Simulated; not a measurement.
CAlFN, SMILES `[C-]#[N+][Al-][F]` (excited triplet) (charge -1, multiplicity 3). This triplet is an excited state, 1.79 eV above the relaxed singlet at the level frozen-core CCSD(T)/aug-cc-pVTZ // PBE0-D3(BJ)/def2-TZVPD.

Cartesian coordinates (Å):
SMILES: [C-]#[N+][Al-][F]
```xyz
4

C     -1.9787    -0.2560     0.2762
N     -0.8831     0.0822     0.0299
Al     0.8377     0.6599    -0.3781
F      2.0242    -0.4861     0.0372
```
Charge -1, spin multiplicity 3.

Question: Give the natural occupations of the active orbitals, the CASSCF energy and the corrected energy for frozen-core fic-MRCISD+Q@CASSCF(6e,6o)/aug-cc-pVTZ // PBE0-D3(BJ)/def2-TZVPD.

Answer: 
| Quantity | Value |
|---|---|
| natural occupations | 1.95, 1.95, 1.00, 1.00, 0.05, 0.05 |
| CASSCF energy | -433.9039 Ha |
| corrected energy | -434.4950 Ha |
| weight of the reference | 0.892 |
